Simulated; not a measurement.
Output of an unnamed-code run (abridged):

```
WARN dft: RAYON_NUM_THREADS=1 ignored (pool sized by the plan → 1); use --threads N
Pseudopotentials: kind: paw
Pseudopotential: Ca, paw, valence charge 10
Pseudopotential: Rh, paw, valence charge 17
Pseudopotential: O, paw, valence charge 6
Crystal: 28 atoms, lattice volume = 293.493 Å³
Basis set: ecut = 500 eV, 7513 PW (Γ), exchange–correlation on 288×96×320 points (64 copies of the dense FFT grid, shifted against one another)
Bands: 164, of which v1, the nominal top of the filled ones, is band 136 counted from 1 (135 counted from 0)
Symmetry: 1 space group operations
Space group: P1 (ITA 1), of the structure as read, at distance tolerance 6.6e-5 Å
k-points: 12 of 20 (time reversal used)
PAW frozen core: Ca, regenerated for the run's functional
PAW frozen core: Rh, regenerated for the run's functional
PAW frozen core: O, regenerated for the run's functional
Initial density: superposition of atomic densities (neutral atoms: chi_scale 0, normalization atom), corrected by the library's trained network
Initial wavefunctions: pseudopotential atomic-orbital guess
Eigensolver: davidson
Functional: x = r2scan, c = r2scan; τ floored in thin density (d = 2e-4 eV/Å³)
SCF iter   1: F=—  HF=-67709.492551 eV  |F-HF|=—  |Δ(HF+E_count)|=         —  Δρ=2.36e-2  dr2=1.05e0  dr2_τ=2.20e0  ethr=1.77e-3  ⟨swp⟩=6.4  Hψ=7620  notcnv=0  defer=53
all-band conjugate gradients solve this SCF's bands
preconditioner: auto → Resta (q_TF=auto, 2.694 Å⁻¹)
SCF iter   2: F=—  HF=-67710.232379 eV  |F-HF|=—  |Δ(HF+E_count)|=   7.40e-1  S|Δr|=    0.00e0  Δρ=1.05e-2  dr2=9.45e-2  dr2_τ=3.62e-2  ethr=3.85e-4  ⟨swp⟩=2.0  Hψ=3386  notcnv=0  defer=250
SCF iter   3: F=—  HF=-67710.234348 eV  |F-HF|=—  |Δ(HF+E_count)|=   1.97e-3  S|Δr|=    0.00e0  Δρ=5.46e-3  dr2=3.06e-2  dr2_τ=2.92e-3  ethr=3.47e-5  ⟨swp⟩=1.2  Hψ=1735  notcnv=0  defer=250
SCF iter   4: F=—  HF=-67710.235809 eV  |F-HF|=—  |Δ(HF+E_count)|=   1.46e-3  S|Δr|=    0.00e0  Δρ=1.11e-3  dr2=2.82e-3  dr2_τ=4.88e-4  ethr=1.12e-5  ⟨swp⟩=2.0  Hψ=2704  notcnv=0  defer=250
SCF iter   5: F=—  HF=-67710.235533 eV  |F-HF|=—  |Δ(HF+E_count)|=   2.77e-4  S|Δr|=    0.00e0  Δρ=4.16e-4  dr2=3.27e-4  dr2_τ=4.99e-5  ethr=1.04e-6  ⟨swp⟩=2.0  Hψ=2768  notcnv=0  defer=250
SCF iter   6: F=—  HF=-67710.235575 eV  |F-HF|=—  |Δ(HF+E_count)|=   4.21e-5  S|Δr|=    0.00e0  Δρ=1.74e-4  dr2=9.79e-5  dr2_τ=1.17e-5  ethr=1.20e-7  ⟨swp⟩=2.0  Hψ=2756  notcnv=0  defer=250
SCF iter   7: F=—  HF=-67710.235930 eV  |F-HF|=—  |Δ(HF+E_count)|=   3.55e-4  S|Δr|=    0.00e0  Δρ=5.02e-5  dr2=8.49e-6  dr2_τ=8.87e-7  ethr=3.60e-8  ⟨swp⟩=2.0  Hψ=2796  notcnv=0  defer=250
SCF iter   8: F=—  HF=-67710.235931 eV  |F-HF|=—  |Δ(HF+E_count)|=   8.06e-7  S|Δr|=    0.00e0  Δρ=2.14e-5  dr2=1.30e-6  dr2_τ=1.41e-7  ethr=3.12e-9  ⟨swp⟩=2.0  Hψ=2709  notcnv=0  defer=250
SCF iter   9: F=—  HF=-67710.235931 eV  |F-HF|=—  |Δ(HF+E_count)|=   1.93e-8  S|Δr|=    0.00e0  Δρ=9.49e-6  dr2=2.50e-7  dr2_τ=3.12e-8  ethr=4.79e-10  ⟨swp⟩=2.0  Hψ=2769  notcnv=0  defer=250
SCF iter  10: F=-67710.235931 eV  HF=-67710.235931 eV  |F-HF|=1.66e-8  |Δ(HF+E_count)|=   1.24e-8  S|Δr|=    0.00e0  Δρ=3.85e-6  dr2=3.60e-8  dr2_τ=5.07e-9  ethr=3.68e-11  ⟨swp⟩=11.0  Hψ=9098  notcnv=0
SCF 1 converged in 10 iterations: F = -67710.235931 eV  dr2 = 3.60e-8
SCF converged after 10 iterations
Stability not checked (fill_not_monotonic)
Free energy (F): -67710.235931 eV
Harris-Foulkes:  -67710.235931 eV  (|F-HF|=1.66e-8)
Internal energy: -67710.235931 eV  (E = F + TS)
E sigma→0 (E₀):  -67710.235931 eV
Fermi energy:    15.031868 eV
Step filling:    the computed levels leave a gap of 1.0594 eV = 21.2 smearing widths
--- Per-component energies (eV) ---
  E_band       = -1783.252514
  E_kinetic    = 8542.161696
  E_local      = -23255.006592  (includes V_loc(G=0)·N_el)
  E_nonlocal   = 3868.867010
  E_hartree    = 8377.242268
  E_xc         = -3460.947765
  E_vxc        = -4974.197731  (∫ρ·V_xc dr)
  E_paw        = -34853.301662  (= ΣΔE_a)
  E_vpaw       = -3036.281552  (= ΣTr[D̂ρ^β])
  E_aug_tail   = 0.020384  (compensation charges beyond the density's cutoff)
  E_vtau       = 316.699698  (kinetic-family band-sum trace: ∫τ·v_τ [+ j·A + Jᵃ·Aᵃ] dr)
  E_ewald      = -26924.917878
  E_core_change = -4.353391  (= ΣΔE_core)
  E_smearing   = 0.000000  (= −TS)
  E_closure    = -0.000000  (closes the sum)
  Σ components = -67710.235931   (vs F -67710.235931, Δ=0.00e0)
--- Forces (eV/Å), atoms counted from 1 ---
  atom   1  Ca    -0.02012518    -0.03949512    -0.35666847
  atom   2  Ca     0.09021237     0.07016893    -0.05954003
  atom   3  Ca    -0.27179731     0.09446074     0.28822749
  atom   4  Ca     0.34882498    -0.04115758    -0.05713735
  atom   5  Rh    -0.61433770    -0.59609801    -0.74673681
  atom   6  Rh    -0.00870681    -0.94682112     0.49735178
   [... 17 lines left out ...]
  atom  24  O     -0.48051672    -1.15127532    -1.31883843
  atom  25  O      0.29620211     0.22320178    -0.26147982
  atom  26  O     -0.51310776    -0.10927210     0.06393481
  atom  27  O      0.60018166    -0.02055352     1.13552515
  atom  28  O     -0.34651079    -0.11574903    -0.12529862
  max |Σ_I F_I| component: 5.35e-5 eV/Å
--- Stress (GPa, compression-positive) ---
        5.499503       0.243370      -0.321994
        0.243371      15.436329       0.808834
       -0.321994       0.808832       8.255130
  P = ⅓ Tr σ = 9.7303 GPa (97.303 kbar)
  The stress holds the Pulay correction. Without it, at fixed plane waves, as pw.x and ABINIT print it: P = 9.6179 GPa
--- Band table (eV; the first three rows and the last of 12) ---
  k-point 0: bands = ["-66.9323", "-66.8847", "-66.8033", "-66.7789", "-66.7765", "-66.7418", "-66.6409", "-66.6060", "-34.0814", "-34.0330", "-34.0177", "-33.9862", "-33.9591", "-33.9455", "-33.9203", "-33.9084", "-33.9057", "-33.8892", "-33.8716", [...]
  k-point 1: bands = ["-66.9323", "-66.8846", "-66.8033", "-66.7788", "-66.7765", "-66.7418", "-66.6409", "-66.6060", "-34.0814", "-34.0330", "-34.0177", "-33.9862", "-33.9591", "-33.9455", "-33.9204", "-33.9085", "-33.9058", "-33.8888", "-33.8716", [...]
  k-point 2: bands = ["-66.9292", "-66.8816", "-66.8002", "-66.7759", "-66.7736", "-66.7386", "-66.6377", "-66.6029", "-34.0762", "-34.0634", "-34.0252", "-34.0070", "-33.9809", "-33.9574", "-33.9388", "-33.9218", "-33.9120", "-33.9098", "-33.9025", [...]
  k-point 11: bands = ["-66.9243", "-66.8767", "-66.7952", "-66.7710", "-66.7688", "-66.7334", "-66.6326", "-66.5979", "-34.1470", "-34.0852", "-34.0617", "-34.0378", "-34.0200", "-34.0051", "-33.9797", "-33.9652", "-33.9577", "-33.9281", [...]
```

The structure:

```
CELL_PARAMETERS angstrom
      9.03540     0.00000     0.00000
      0.00000     3.03400     0.00000
      0.00000     0.00000    10.70620
ATOMIC_POSITIONS crystal
  Ca 0.23916 0.24860 0.34114
  Ca 0.26079 0.74549 0.84109
  Ca 0.73986 0.24699 0.16022
  Ca 0.75911 0.75168 0.65863
  Rh 0.08936 0.24925 0.60116
  Rh 0.41223 0.75485 0.09749
  Rh 0.58696 0.24217 0.89813
  Rh 0.91721 0.74226 0.40046
  Rh 0.05684 0.24826 0.11480
  Rh 0.44323 0.74549 0.61580
  Rh 0.55539 0.25361 0.38691
  Rh 0.94300 0.76766 0.88618
  O  0.30287 0.24608 0.66079
  O  0.19939 0.75326 0.16062
  O  0.80130 0.24721 0.83521
  O  0.69570 0.74438 0.34029
  O  0.38189 0.25137 0.97639
  O  0.11978 0.73892 0.47534
  O  0.88039 0.25027 0.51869
  O  0.61793 0.75376 0.02675
  O  0.46599 0.23933 0.21168
  O  0.03070 0.74691 0.71300
  O  0.97007 0.26385 0.28831
  O  0.53364 0.75813 0.79087
  O  0.08623 0.25431 0.92677
  O  0.41330 0.75243 0.42637
  O  0.58437 0.24899 0.57047
  O  0.91331 0.75448 0.07646
```

Question: What input produced this log?

Answer: Other spellings and defaults could give the same log, and not every line can be read from it. The input that was run (DFT, r2SCAN, plane waves, default PAW files made with PBE):

Input for the unnamed code:
```yaml
crystal:
  lattice:
    - [9.03540000, 0.00000000, 0.00000000]
    - [0.00000000, 3.03400000, 0.00000000]
    - [0.00000000, 0.00000000, 10.70620000]
  atoms:
    - { symbol: Ca, position: [0.23915800, 0.24860300, 0.34113600] }
    - { symbol: Ca, position: [0.26078700, 0.74549100, 0.84108700] }
    - { symbol: Ca, position: [0.73985900, 0.24699200, 0.16021800] }
    - { symbol: Ca, position: [0.75911300, 0.75167800, 0.65862700] }
    - { symbol: Rh, position: [0.08935700, 0.24925300, 0.60115800] }
    - { symbol: Rh, position: [0.41223300, 0.75484600, 0.09749100] }
    - { symbol: Rh, position: [0.58696200, 0.24216900, 0.89813300] }
    - { symbol: Rh, position: [0.91720800, 0.74225700, 0.40045800] }
    - { symbol: Rh, position: [0.05684300, 0.24825700, 0.11479800] }
    - { symbol: Rh, position: [0.44323100, 0.74548600, 0.61580300] }
    - { symbol: Rh, position: [0.55539100, 0.25361100, 0.38690600] }
    - { symbol: Rh, position: [0.94299700, 0.76766300, 0.88618100] }
    - { symbol: O, position: [0.30287000, 0.24607800, 0.66078600] }
    - { symbol: O, position: [0.19938900, 0.75326500, 0.16062200] }
    - { symbol: O, position: [0.80130300, 0.24720900, 0.83520600] }
    - { symbol: O, position: [0.69570200, 0.74438200, 0.34028500] }
    - { symbol: O, position: [0.38189400, 0.25137000, 0.97639200] }
    - { symbol: O, position: [0.11977800, 0.73892100, 0.47533700] }
    - { symbol: O, position: [0.88038600, 0.25027000, 0.51869100] }
    - { symbol: O, position: [0.61792600, 0.75376300, 0.02674600] }
    - { symbol: O, position: [0.46599000, 0.23933000, 0.21168400] }
    - { symbol: O, position: [0.03070100, 0.74691400, 0.71299900] }
    - { symbol: O, position: [0.97007200, 0.26385400, 0.28831200] }
    - { symbol: O, position: [0.53363900, 0.75812500, 0.79086900] }
    - { symbol: O, position: [0.08623300, 0.25430600, 0.92677400] }
    - { symbol: O, position: [0.41330000, 0.75243200, 0.42636900] }
    - { symbol: O, position: [0.58437100, 0.24899000, 0.57047200] }
    - { symbol: O, position: [0.91330700, 0.75448300, 0.07646000] }
basis:
  ecutwfc: 500.0
kpoints:
  mp_grid: { grid: [2, 5, 2] }
hamiltonian:
  xc: r2scan
  pseudopotentials: { kind: paw }
scf:
  occupations: { method: cold, width: 0.05 }
output:
  forces: true
  eigenvalues: true
  stress: true
```

The starting cell comes from a database of published, mostly measured structures (it also holds non-ambient and calculated ones), without a prior relaxation at this level. Its atoms were displaced at random from the sites of space group no. 62. With a pressure of about 10 GPa the cell is away from its equilibrium volume at this level. Forces in this geometry exceed 1 eV/Å. The unnamed code's pressure includes its estimate of the finite-basis (Pulay) stress.

The unnamed code is an electronic-structure program.
